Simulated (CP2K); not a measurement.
CP2K 2026.2, DFT, PBE, Gaussian and plane waves, DZVP-MOLOPT bases, GTH-PBE potentials: P, atoms displaced (from the phase in space group 64, mp-157), 4 atoms. Basis and mesh were picked for this test and aren't claimed converged.

```
Item                                                          Result
--------------------------------  ----------------------------------
cell                              5.71, 5.71, 4.54 Å; 90, 90, 146.4°
distance to the nearest atom                          2.15 to 2.21 Å
task                                                             scf
basis                                        P=DZVP-MOLOPT-SR-GTH-q5
GLOBAL/RUN_TYPE                                         ENERGY_FORCE
GLOBAL/PRINT_LEVEL                                               LOW
QS/METHOD                                                        GPW
QS/EPS_DEFAULT                                                 1e-12
MGRID/CUTOFF                                                  280 Ry
MGRID/REL_CUTOFF                                               50 Ry
SCF/SCF_GUESS                                                 ATOMIC
SCF/EPS_SCF                                                    1e-06
SCF/MAX_SCF                                                      150
SCF/DIAGONALIZATION/ALGORITHM                               STANDARD
SCF/ADDED_MOS                                                      6
SCF/SMEAR/METHOD                                         FERMI_DIRAC
SCF/SMEAR/ELECTRONIC_TEMPERATURE                             [K] 300
KPOINTS/SCHEME                                  MONKHORST-PACK 6 6 4
KPOINTS/GAMMA_CENTERED                                             T
GLOBAL/PREFERRED_DIAG_LIBRARY                         ELPA (default)
MGRID/NGRIDS                                             4 (default)
basis functions                                                   52
```

Settings of this run: SCF/MIXING/METHOD = BROYDEN_MIXING, SCF/MIXING/ALPHA = 0.4, SCF/MIXING/NBUFFER = 8, SCF/MIXING/NMIXING = 2, SCF/MIXING/BETA = 2.5; 2 ranks.

```tsv
step	method	convergence	change of energy (Ha)
1	NoMix/Diag.	0.60084633	-2.66E+01
2	Broy./Diag.	0.00242665	4.53E-01
3	Broy./Diag.	0.01258637	8.04E-02
4	Broy./Diag.	0.00306982	-8.51E-02
5	Broy./Diag.	0.00587177	-8.43E-02
6	Broy./Diag.	0.00204379	-4.73E-02
7	Broy./Diag.	0.00076669	-1.88E-02
8	Broy./Diag.	0.00039249	-9.97E-03
9	Broy./Diag.	0.00013373	-2.62E-03
10	Broy./Diag.	0.00018941	1.63E-03
11	Broy./Diag.	0.00006481	1.25E-03
12	Broy./Diag.	0.00009394	1.52E-03
13	Broy./Diag.	0.00001434	4.96E-04
14	Broy./Diag.	0.00000969	1.38E-04
15	Broy./Diag.	0.00000901	-1.58E-05
16	Broy./Diag.	0.00000188	-1.20E-05
17	Broy./Diag.	0.00000288	-1.80E-06
18	Broy./Diag.	0.00000102	-4.66E-06
19	Broy./Diag.	0.00000109	-6.24E-06
20	Broy./Diag.	0.00000066	-3.03E-06
```

It converged after 20 SCF steps.

**Question.** The cycle is slow. Which setting should be changed?

**Answer.** Several could match; the one computed here: SCF/MIXING/BETA = 0.5 (default) (10 SCF steps), all else kept. The first change moves the result by: energy under 0.001 meV/atom, forces (largest component) 0.0048 meV/Å. Counts are of single runs.
